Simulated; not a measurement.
## Worked example: self-consistent single point of Ca2Si (P1, 12 atoms in the cell) in the unnamed code

Method: PBEsol, default PAW files made with PBE (plane waves; the unnamed code).

The input file:

Input for the unnamed code:
```yaml
# Ca2Si
crystal:
  lattice:
    - [7.60545000, 0.00000000, 0.00000000]
    - [0.00000000, 4.83215000, 0.00000000]
    - [0.00000000, 0.00000000, 9.02186000]
  atoms:
    - { symbol: Ca, position: [0.32890200, 0.76290500, 0.06381000] }
    - { symbol: Ca, position: [0.65941800, 0.24652500, 0.93022300] }
    - { symbol: Ca, position: [0.16408400, 0.22973400, 0.57850800] }
    - { symbol: Ca, position: [0.84387500, 0.73466900, 0.43256300] }
    - { symbol: Ca, position: [0.01325900, 0.24622300, 0.17984600] }
    - { symbol: Ca, position: [0.98444000, 0.75965900, 0.82652100] }
    - { symbol: Ca, position: [0.47048900, 0.73996600, 0.67227400] }
    - { symbol: Ca, position: [0.52984200, 0.24929100, 0.33011200] }
    - { symbol: Si, position: [0.74453100, 0.25903200, 0.60253800] }
    - { symbol: Si, position: [0.25205500, 0.75366000, 0.38529100] }
    - { symbol: Si, position: [0.75189300, 0.76064500, 0.09305700] }
    - { symbol: Si, position: [0.25721200, 0.25769200, 0.90525600] }
basis:
  ecutwfc: 420.0
kpoints:
  mp_grid: { grid: [3, 4, 2] }
hamiltonian:
  xc: pbesol
  pseudopotentials: { kind: paw }
scf:
  occupations: { method: gaussian, width: 0.05 }
output:
  forces: true
  eigenvalues: true
  stress: true
```

The program printed (abridged):

```
WARN dft: RAYON_NUM_THREADS=1 ignored (pool sized by the plan → 1); use --threads N
Pseudopotentials: kind: paw
Pseudopotential: Ca, paw, valence charge 10
Pseudopotential: Si, paw, valence charge 4
Crystal: 12 atoms, lattice volume = 331.559 Å³
Basis set: ecut = 420 eV, 6487 PW (Γ), exchange–correlation on 108×72×128 points (8 copies of the dense FFT grid, shifted against one another)
Bands: 60, of which v1, the nominal top of the filled ones, is band 48 counted from 1 (47 counted from 0)
Symmetry: 1 space group operations
Space group: P1 (ITA 1), of the structure as read, at distance tolerance 6.9e-5 Å
k-points: 14 of 24 (time reversal used)
PAW frozen core: Ca, regenerated for the run's functional, and the local potential with it
PAW frozen core: Si, regenerated for the run's functional, and the local potential with it
Initial density: superposition of atomic densities (neutral atoms: chi_scale 0, normalization atom), corrected by the library's trained network
Initial wavefunctions: pseudopotential atomic-orbital guess
Eigensolver: davidson
Functional: x = pbesol(κ = 0.804, μ = 0.12345679012345678), c = pbesol(β = 0.046)
SCF iter   1: F=—  HF=-16841.288761 eV  |F-HF|=—  |Δ(HF+E_count)|=         —  Δρ=2.64e-3  dr2=3.25e-2  ethr=1.77e-3  ⟨swp⟩=11.6  Hψ=4257  notcnv=0
all-band conjugate gradients solve this SCF's bands
preconditioner: auto → Resta (q_TF=auto, 2.219 Å⁻¹)
SCF iter   2: F=—  HF=-16841.293314 eV  |F-HF|=—  |Δ(HF+E_count)|=   4.55e-3  Δρ=1.51e-3  dr2=1.30e-2  ethr=3.39e-5  ⟨swp⟩=2.1  Hψ=1167  notcnv=0  defer=49
SCF iter   3: F=—  HF=-16841.290591 eV  |F-HF|=—  |Δ(HF+E_count)|=   2.72e-3  Δρ=3.97e-4  dr2=1.50e-3  ethr=1.36e-5  ⟨swp⟩=2.0  Hψ=994  notcnv=0  defer=49
SCF iter   4: F=—  HF=-16841.290338 eV  |F-HF|=—  |Δ(HF+E_count)|=   2.54e-4  Δρ=1.85e-4  dr2=2.35e-4  ethr=1.56e-6  ⟨swp⟩=2.0  Hψ=937  notcnv=0  defer=49
SCF iter   5: F=—  HF=-16841.290308 eV  |F-HF|=—  |Δ(HF+E_count)|=   3.02e-5  Δρ=4.62e-5  dr2=1.75e-5  ethr=2.45e-7  ⟨swp⟩=2.0  Hψ=993  notcnv=0  defer=49
SCF iter   6: F=—  HF=-16841.290655 eV  |F-HF|=—  |Δ(HF+E_count)|=   3.47e-4  Δρ=1.25e-5  dr2=1.12e-6  ethr=1.82e-8  ⟨swp⟩=2.0  Hψ=993  notcnv=0  defer=49
SCF iter   7: F=-16841.290655 eV  HF=-16841.290655 eV  |F-HF|=3.98e-8  |Δ(HF+E_count)|=   7.76e-8  Δρ=3.32e-6  dr2=8.02e-8  ethr=1.04e-10  ⟨swp⟩=10.6  Hψ=4215  notcnv=0
SCF 1 converged in 7 iterations: F = -16841.290655 eV  dr2 = 8.02e-8
SCF converged after 7 iterations
Free energy (F): -16841.290655 eV
Harris-Foulkes:  -16841.290655 eV  (|F-HF|=3.98e-8)
Internal energy: -16841.290627 eV  (E = F + TS)
E sigma→0 (E₀):  -16841.290641 eV
Entropy (-TS):   -0.000028 eV (-0.002 meV/atom)
Fermi energy:    6.648449 eV
--- Per-component energies (eV) ---
  E_band       = -1167.161764
  E_kinetic    = 2375.656364
  E_local      = -6322.338870  (includes V_loc(G=0)·N_el)
  E_nonlocal   = 620.834159
  E_hartree    = 2115.203141
  E_xc         = -1300.791545
  E_vxc        = -1543.869052  (∫ρ·V_xc dr)
  E_paw        = -8689.284693  (= ΣΔE_a)
  E_vpaw       = -527.846380  (= ΣTr[D̂ρ^β])
  E_aug_tail   = -0.000022  (compensation charges beyond the density's cutoff)
  E_ewald      = -5641.645760
  E_core_change = 1.076597  (= ΣΔE_core)
  E_smearing   = -0.000028  (= −TS)
  E_closure    = 0.000000  (closes the sum)
  Σ components = -16841.290655   (vs F -16841.290655, Δ=0.00e0)
--- Forces (eV/Å), atoms counted from 1 ---
  atom   1  Ca     0.56946689    -0.26150051     0.50810916
  atom   2  Ca    -0.21696163     0.29186631    -0.29320539
  atom   3  Ca    -0.28419674     0.45310018    -0.15520416
  atom   4  Ca     0.20762603     0.45225834    -0.29239702
  atom   5  Ca     0.16226759     0.07361877     0.06868197
  atom   6  Ca    -0.19418480    -0.18226232    -0.17399286
  atom   7  Ca     0.34405888     0.01033904     0.23015078
  atom   8  Ca    -0.41283059    -0.03460361    -0.51744369
  atom   9  Si     0.25207442    -0.39872919     0.21503723
  atom  10  Si    -0.17147943    -0.21746747     0.42471712
  atom  11  Si    -0.01626051    -0.25447044     0.60053477
  atom  12  Si    -0.23958297     0.06784835    -0.61497921
  max |Σ_I F_I| component: 8.71e-6 eV/Å
--- Stress (GPa, compression-positive) ---
       -1.406105       0.027279       0.022187
        0.027279      -0.633118      -0.152433
        0.022187      -0.152433      -0.945826
  P = ⅓ Tr σ = -0.9950 GPa (-9.950 kbar)
  The stress holds the Pulay correction. Without it, at fixed plane waves, as pw.x and ABINIT print it: P = -1.0020 GPa
--- Band table (eV; the first three rows and the last of 14) ---
  k-point 0: bands = ["-34.5995", "-34.5722", "-34.5361", "-34.5162", "-34.2907", "-34.1752", "-33.9900", "-33.9793", "-15.7371", "-15.7267", "-15.7170", "-15.7036", "-15.6827", "-15.6649", "-15.6586", "-15.6502", "-15.6351", "-15.6189", "-15.6038", [...]
  k-point 1: bands = ["-34.5995", "-34.5721", "-34.5362", "-34.5162", "-34.2907", "-34.1752", "-33.9900", "-33.9793", "-15.7369", "-15.7289", "-15.7223", "-15.7021", "-15.6807", "-15.6630", "-15.6574", "-15.6463", "-15.6336", "-15.6202", "-15.6050", [...]
  k-point 2: bands = ["-34.5991", "-34.5719", "-34.5359", "-34.5160", "-34.2908", "-34.1754", "-33.9884", "-33.9807", "-15.7400", "-15.7298", "-15.7171", "-15.7093", "-15.6930", "-15.6718", "-15.6604", "-15.6420", "-15.6339", "-15.6226", "-15.6108", [...]
  k-point 13: bands = ["-34.5990", "-34.5719", "-34.5358", "-34.5161", "-34.2908", "-34.1754", "-33.9886", "-33.9805", "-15.7417", "-15.7287", "-15.7142", "-15.7055", "-15.6901", "-15.6707", "-15.6619", "-15.6418", "-15.6331", "-15.6224", [...]
```

The run converged in 7 iterations.

The starting cell comes from a database of computed structures (which also holds hypothetical and non-ambient phases and stackings), without a prior relaxation at this level. Its atoms were displaced at random from the sites of space group no. 62. The unnamed code's pressure includes its estimate of the finite-basis (Pulay) stress.
